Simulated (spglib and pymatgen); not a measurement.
# KPr(PSe$_{3}$)$_{2}$: a form to analyse

An unreduced description of a crystal follows.

```xyz
40
Lattice="8.5704 0.0000 11.2901 12.5735 7.8978 0.0000 -16.5767 -7.8978 11.2901" Properties=species:S:1:pos:R:3 pbc="T T T"
K      3.9000     1.4022     4.5554
K     -6.4432    -2.5467     7.3576
K      4.1287     0.0248    13.0026
K     -2.1047    -3.9241    21.4905
P     -5.4985    -2.4646    11.6399
P     -1.5575    -2.3145    17.0501
P    -13.6214    -6.4135    11.5632
P      0.4441    -0.2074    11.4051
P     -3.0495    -4.0062    17.2082
P     -6.9904    -4.1563    11.7980
P      5.0735    -0.0573    17.2850
P     -8.9920    -6.2634    17.4430
Pr    -2.0169    -2.4196    13.3492
Pr     8.0441     1.5293     9.8538
Pr    -0.0153    -0.1024     7.7042
Pr    -6.5311    -4.0513    15.4989
Se     9.1553     3.1658    15.1455
Se    -9.2697    -5.4910    15.3894
Se     8.6781     3.1697     7.2820
Se    13.9258     7.1186     4.6311
Se    15.2969     6.3557     7.8137
Se     6.6765     2.2062    12.9270
Se     5.3054     2.9691     9.7443
Se    11.6836     4.8788     6.7028
Se     5.9132     0.8596     7.3350
Se     0.1139    -3.0893    15.8681
Se    -3.6549    -3.4518    10.8553
Se     2.1155     0.5674    10.2230
Se     4.1559    -1.5848    15.9934
Se    -3.1281    -0.7831     8.0576
Se    11.4470     6.1590     2.4126
Se    12.4432     3.0117    12.8547
Se    -0.6494    -1.7427    10.2761
Se     1.1116     0.4971     1.0578
Se     6.9171     0.9299    16.5003
Se    18.7310     6.9606    10.3483
Se     1.8713     2.3641     7.2097
Se    -5.4199    -5.6877    20.7905
Se     0.7218    -0.9798    13.4588
Se     7.9148     4.5163     1.6900
```

**Question.** Find the space group, the conventional cell and the occupied Wyckoff positions.

**Answer.** Monoclinic, point group 2/m, Pearson symbol mP40; the primitive cell holds 40 atoms. Sites, in one of the equivalent choices of origin:

Space group P2₁/c (No. 14); a = 12.574 Å, b = 7.898 Å, c = 11.979 Å, α = γ = 90.00°, β = 109.52°

```json
[
 {"atom": "K", "site": "4e", "symmetry": "1", "x": "0.1282", "y": "0.4128", "z": "0.3741"},
 {"atom": "Pr", "site": "4e", "symmetry": "1", "x": "0.3508", "y": "0.6033", "z": "0.0952"},
 {"atom": "P", "site": "4e", "symmetry": "1", "x": "0.2099", "y": "0.8834", "z": "0.2674"},
 {"atom": "P", "site": "4e", "symmetry": "1", "x": "0.3241", "y": "0.0976", "z": "0.2534"},
 {"atom": "Se", "site": "4e", "symmetry": "1", "x": "0.6713", "y": "0.1890", "z": "0.1326"},
 {"atom": "Se", "site": "4e", "symmetry": "1", "x": "0.5514", "y": "0.4726", "z": "0.3161"},
 {"atom": "Se", "site": "4e", "symmetry": "1", "x": "0.2147", "y": "0.2910", "z": "0.1390"},
 {"atom": "Se", "site": "4e", "symmetry": "1", "x": "0.4116", "y": "0.1895", "z": "0.4361"},
 {"atom": "Se", "site": "4e", "symmetry": "1", "x": "0.1103", "y": "0.9815", "z": "0.3721"},
 {"atom": "Se", "site": "4e", "symmetry": "1", "x": "0.1299", "y": "0.7856", "z": "0.0855"}
]
```

Coordinates from mp-1211534 of the Materials Project (computed, not measured). By spglib and pymatgen, symprec 0.01 Å.
